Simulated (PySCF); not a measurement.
Gas-phase reaction: ZrCl2(OH)2 + O2 → ZrO2 + 2 HOCl

Method: PySCF energies (xtb for GFN2) plus ideal-gas RRHO corrections (1 bar). S°(298 K) at PBE0/def2-TZVP differs from the NASA 1993 table for ZrO2 (-6 J/mol/K); whether the harmonic model or the table's entry is off was not settled. † marks an energy on the PBE0/def2-TZVP geometry and frequencies; other levels use their own. Open shells (unrestricted): O2 (multiplicity 3); the rest are closed-shell singlets. GFN2 has no spin-polarisation term. B3LYP is the form with VWN-RPA correlation. Zr: scalar-relativistic def2 core potential, no spin-orbit coupling. ZrCl2(OH)2: computed as isolated molecules; such fragments, hydroxides, amides, oligomers or adducts are transient or little studied in the gas. The harmonic model lacks anharmonicity and excited electronic states, which grow with temperature; levels with a mode under 35 cm⁻¹ are left out. Soft modes under 120 cm⁻¹ make the harmonic entropy rough for ZrCl2(OH)2.

ΔH° and ΔS° at 298 K: B3LYP/def2-TZVP† 715 kJ, 143 J/K; BLYP/def2-TZVP† 663 kJ, 143 J/K; GFN2-xTB 631 kJ, 122 J/K; HF/def2-TZVP† 936 kJ, 143 J/K.

Task: With the heat capacities included, give log10 K (1 bar) at 500, 600, 1000, 1600, 2500 K from B3LYP/def2-TZVP†, BLYP/def2-TZVP†, GFN2-xTB, HF/def2-TZVP†.

Result: 
```tsv
T (K)	B3LYP/def2-TZVP†	BLYP/def2-TZVP†	GFN2-xTB	HF/def2-TZVP†
500	-67.4	-62.0	-59.8	-90.5
600	-55.0	-50.6	-48.9	-74.3
1000	-30.6	-28.0	-27.4	-42.2
1600	-17.1	-15.4	-15.4	-24.3
2500	-9.2	-8.1	-8.5	-13.8
```
